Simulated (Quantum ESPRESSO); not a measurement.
**Electric field gradients in V$_{2}$O$_{5}$**

```yaml
crystal:
  lattice:
    - [3.63468, 0.00000, 0.00000]
    - [0.00000, 11.41933, 0.00000]
    - [0.00000, 0.00000, 6.32490]
  atoms:
    - { symbol: V, position: [0.00000, 0.14888, 0.91602] }
    - { symbol: V, position: [0.00000, 0.85112, 0.91602] }
    - { symbol: V, position: [0.50000, 0.35112, 0.08398] }
    - { symbol: V, position: [0.50000, 0.64888, 0.08398] }
    - { symbol: O, position: [0.00000, 0.00000, 0.01512] }
    - { symbol: O, position: [0.50000, 0.50000, 0.98488] }
    - { symbol: O, position: [0.00000, 0.13984, 0.66306] }
    - { symbol: O, position: [0.00000, 0.86016, 0.66306] }
    - { symbol: O, position: [0.50000, 0.36016, 0.33694] }
    - { symbol: O, position: [0.50000, 0.63984, 0.33694] }
    - { symbol: O, position: [0.50000, 0.18160, 0.99136] }
    - { symbol: O, position: [0.50000, 0.81840, 0.99136] }
    - { symbol: O, position: [0.00000, 0.31840, 0.00864] }
    - { symbol: O, position: [0.00000, 0.68160, 0.00864] }
```
The cell comes from the Materials Project (a computed structure). It is V2O5 in Pmmn; whether this form has been observed was not checked. Stability against distortions was not tested. Forces on the atoms reach 0.91 eV/Å at this level. The run has no spin polarisation.

Convention: |Vzz| is the largest principal value, η_Q = (Vxx − Vyy)/Vzz, |C_Q| = |eQVzz/h|. Cores are frozen. Against all-electron runs on small test molecules, this scheme's |Vzz| missed by −2 to +6 % on O. V had no test against all-electron runs. Where η passes 0.9 the sign of Vzz means little.

Quadrupole moments taken as inputs (sizes, barn, from the tables of PySCF and pymatgen): ⁵¹V 0.052, ¹⁷O 0.0256.

Task: What do the calculations give at each independent site (field gradients by the PAW reconstruction of the field gradient on a scalar-relativistic PBE ground state (a modified build of Quantum ESPRESSO, JTH datasets), 22.5 Ha, k-mesh 6×2×4 through Γ)?

Result: 
| site | site symmetry | Vzz (a.u.) | η_Q | ∣C_Q∣ (MHz) |
|---|---|---|---|---|
| V (atoms 1, 2, 3, 4) | m | -0.172 | 0.65 | 2.11 (⁵¹V) |
| O1 (atoms 5, 6) | mm2 | -0.515 | 0.03 | 3.10 (¹⁷O) |
| O2 (atoms 7, 8, 9, 10) | m | -0.166 | 0.91 | 1.00 (¹⁷O) |
| O3 (atoms 11, 12, 13, 14) | m | -0.493 | 0.69 | 2.97 (¹⁷O) |
